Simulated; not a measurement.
**Competing hops of interstitial Na in amorphous Si27O24N20 (a melt-quenched model of 71 atoms), charge state +1**

Consider interstitial Na in amorphous Si27O24N20 (a melt-quenched model of 71 atoms), charge state +1. Calculation: PBE, PAW (plane waves to 420 eV).

71-site cell at the glass model's own volume, the Γ point alone, smearing 0.01 eV, spin-restricted, no finite-size correction. Energies are static. This is one neighbourhood of one small, fast-quenched model, and the added charge may sit on a native defect of the glass. The charge state is imposed; whether it is stable for some Fermi level was not computed. Sites that were not tried may lie lower.

Barriers: single points on a 2×2×2 k-point mesh shifted by half a step at the bands' geometries.

```tsv
Route	Start site over the lowest site run (eV)	Hop (Å)	Forward barrier (eV)	Backward barrier (eV)	Neighbours at the start	Neighbours at the saddle	Saddle order	Forward, on the band's own sampling (eV)
one Na atom jumps by itself	0.00	2.90	0.16	0.06	O at 2.32, O at 2.57, O at 2.66, O at 2.93, O at 3.01 Å	O at 2.42, O at 2.72, O at 3.10 Å	not checked	0.16
one Na atom jumps by itself	0.00	2.66	0.22	0.02	O at 2.32, O at 2.57, O at 2.66, O at 2.93, O at 3.01 Å	O at 2.31, O at 2.47, O at 2.87 Å	not checked	0.22
```

Paths come from nudged elastic bands with a climbing image. Of the routes that converged and passed our checks, the lowest saddle point lies 0.16 eV above the lowest of the sites run (one Na atom jumps by itself); other sites, such as split forms, and other routes may lie lower.  A further band (one Na atom jumps by itself, 2.28 Å) gave 0.22 eV forward on its own sampling, 0.22 eV above the lowest site run, but one of its ends is hardly a minimum (the way back has under 0.02 eV), so it is not taken as a result. A further band (one Na atom jumps by itself, 2.74 Å) gave 0.14 eV forward on its own sampling, 0.25 eV above the lowest site run, but it passes through another well, so it is not taken as a result.
